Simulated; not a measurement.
# GaSb in Fm-3m

Space group Fm-3m (No. 225); a = b = c = 5.739 Å, α = β = γ = 90.00°

| atom | site | symmetry | x | y | z |
|---|---|---|---|---|---|
| Sb | 4a | m-3m | 0.0000 | 0.0000 | 0.0000 |
| Ga | 4b | m-3m | 0.5000 | 0.5000 | 0.5000 |

Problem. Generate every atomic position in the conventional cell.

Solution. 8 atoms, in fractional coordinates:

```tsv
atom	x	y	z
Sb	0.0000	0.0000	0.0000
Sb	0.0000	0.5000	0.5000
Sb	0.5000	0.0000	0.5000
Sb	0.5000	0.5000	0.0000
Ga	0.0000	0.0000	0.5000
Ga	0.0000	0.5000	0.0000
Ga	0.5000	0.0000	0.0000
Ga	0.5000	0.5000	0.5000
```

Relaxed structure: r2SCAN, not spin-polarised, no dispersion term. These elements were put into this structure type; it need not be a real phase. Worked out with spglib and pymatgen to 0.01 Å.
